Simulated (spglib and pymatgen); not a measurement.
Simulated powder pattern, Cu Kα1, λ = 1.54056 Å (kinematic, ideal powder, no thermal factors, no anomalous dispersion; the 14 strongest lines at most, above 1 %, up to 2θ = 90°):

| 2θ (°) | I/Imax (%) |
|---|---|
| 13.39 | 71 |
| 26.96 | 19 |
| 30.22 | 100 |
| 38.51 | 66 |
| 47.63 | 29 |
| 49.70 | 17 |
| 49.72 | 20 |
| 57.45 | 17 |
| 62.84 | 16 |
| 64.58 | 12 |
| 76.18 | 11 |
| 77.76 | 14 |
| 77.79 | 8.1 |
| 82.51 | 15 |

Question: Which structure gives this pattern?
A) Hf(Te4Cl3)2, P-1 (No. 2), a = 7.3233 Å, b = 9.0044 Å, c = 16.9978 Å, α = 103.95°, β = 100.11°, γ = 93.66°
B) Li2TeS3, P2₁/c (No. 14), a = 5.3905 Å, b = 11.5151 Å, c = 7.8695 Å, α = γ = 90.00°, β = 91.49°
C) Ba5Hf4S13, I4/mmm (No. 139), a = b = 5.0041 Å, c = 45.7625 Å, α = β = γ = 90.00°
D) HfTeS, P3m1 (No. 156), a = b = 3.8154 Å, c = 6.6061 Å, α = β = 90.00°, γ = 120.00°

Answer: D, HfTeS, P3m1 (No. 156), a = b = 3.8154 Å, c = 6.6061 Å, α = β = 90.00°, γ = 120.00°

Other candidates: Li2TeS3, DFT-relaxed, Materials Project mp-558731; Hf(Te4Cl3)2, DFT-relaxed, Materials Project mp-29708; Ba5Hf4S13, DFT-relaxed, Materials Project mp-557032.

The structure is the DFT-relaxed one (GGA, GGA+U or r2SCAN) of Materials Project entry mp-1224272. Analysis: spglib and pymatgen, 0.01 Å.
